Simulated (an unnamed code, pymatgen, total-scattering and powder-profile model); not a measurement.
## Polymorphs of Li₃Cr by powder diffraction

Calculated pattern (pymatgen): kinematic powder X-ray diffraction, neutral independent atoms without anomalous dispersion, Lorentz-polarisation factor of an unpolarised beam without monochromator, isotropic B of 1.54 Å² (Cr) and 1.88 Å² (Li).

Reference patterns for Cu Kα (mean) X-rays, λ = 1.54184 Å (the strongest 22 lines at most, each phase's strongest in the range = 100):

A. Li3Cr: Pm-3m, a = 4.153 Å, 4 atoms in the cell, 1.69 g/cm³.

```csv
2θ (°),d (Å),I,hkl
21.40,4.1526,100.0,100
30.44,2.9363,77.1,110
37.51,2.3975,53.9,111
43.59,2.0763,24.5,200
49.05,1.8571,31.5,210
54.10,1.6953,21.6,211
63.35,1.4682,12.1,220
67.69,1.3842,11.1,"221, 300"
71.90,1.3132,7.0,310
76.01,1.2521,11.5,311
```

B. Li3Cr: P-6m2, a = 2.558 Å, c = 9.798 Å, 4 atoms in the cell, 2.18 g/cm³.

d 9.798 Å (100, 001), d 4.899 Å (20, 002), d 3.266 Å (6.2, 003), d 2.450 Å (5.7, 004), d 2.215 Å (7.8, 100), d 2.161 Å (11, 101), d 2.018 Å (16, 102), d 1.960 Å (1.6, 005), d 1.833 Å (6.4, 103), d 1.643 Å (4.9, 104), d 1.633 Å (0.7, 006), d 1.468 Å (2.1, 105), d 1.400 Å (0.2, 007), d 1.315 Å (2.5, 106), d 1.279 Å (1.3, 110), d 1.268 Å (1.3, 111), d 1.238 Å (1.1, 112), d 1.225 Å (0.3, 008)

C. Li3Cr: Cmmm, a = 2.837 Å, b = 3.993 Å, c = 9.714 Å, 8 atoms in the cell, 2.20 g/cm³.

d 9.714 Å (100, 001), d 4.857 Å (20, 002), d 3.238 Å (6.2, 003), d 2.429 Å (5.6, 004), d 2.313 Å (4.9, 110), d 2.250 Å (8.5, 111), d 2.088 Å (14, 112), d 1.997 Å (2.9, 020), d 1.956 Å (2.8, 021), d 1.943 Å (1.6, 005), d 1.882 Å (5.1, 113), d 1.847 Å (2.1, 022), d 1.700 Å (1.3, 023), d 1.675 Å (2.9, 114), d 1.619 Å (0.7, 006), d 1.542 Å (2.0, 024), d 1.488 Å (1.3, 115), d 1.419 Å (0.7, 200), d 1.404 Å (0.7, 201), d 1.392 Å (0.8, 025), d 1.326 Å (2.0, 116), d 1.225 Å (0.7, 204)

All phases are invented structures, not known compounds.

Simulated profile: kinematic lines, pseudo-Voigt shape with a Gaussian part from the instrument and a Lorentzian part 0.9λ/(D cos θ) + 4ε tan θ from the sample; no absorption or asymmetry.

The scan: Cu Kα1+Kα2 X-rays, λ = 1.5406 Å (Kα1); 5° to 75° in steps of 0.013°; instrument width H² = U tan²θ + V tan θ + W with U = 0.0274, V = -0.00284, W = 0.00568 deg²; strongest peak 10000 counts, Poisson noise, background 2 % of it at low angle. Picked peaks:

```csv
2θ (°),height
9.025,100.0
18.104,18.9
27.287,5.3
36.667,4.3
40.702,5.6
41.784,8.2
44.881,11.3
46.305,1.2
49.707,4.4
55.921,3.2
63.332,1.3
71.728,1.5
74.070,1.0
```

Each line has a Kα2 partner, which isn't picked apart here.

**Question.** Which of the listed phases is the sample?

B (Li3Cr, P-6m2): its lines 100 (d = 2.215 Å) at 40.70°, 101 (d = 2.161 Å) at 41.78°, 102 (d = 2.018 Å) at 44.88° and 103 (d = 1.833 Å) at 49.71° stand free of the others.

The sample is form B alone (crystallites of 100 nm).

Measured cost of this study's runs, whether or not they are used above (Li3Cr), all on 4 threads of Intel Xeon Platinum 8259CL at 2.50GHz (Skylake/Cascade Lake), shared host:

| program | run | level | atoms | k-mesh | cutoff | runs | wall time |
| --- | --- | --- | --- | --- | --- | --- | --- |
| pymatgen | X-ray powder pattern | – | – | – | – | 3 | 1.5 to 1.6 s each |
| unnamed code | cell relaxation | PBEsol, spin-polarised | 4 | 7×7×7 | 420 eV | 1 | 12 s |
| unnamed code | cell relaxation | PBEsol, spin-polarised | 4 | 11×11×3 | 420 eV | 2 | 36 to 46 s each |

[Logs are printed without paths, hosts, clocks, repeated set-up lines and the standing remarks that a program may print on its own settings, such as how far it seeks lower states.]

[A formula made up here can match a known compound.]
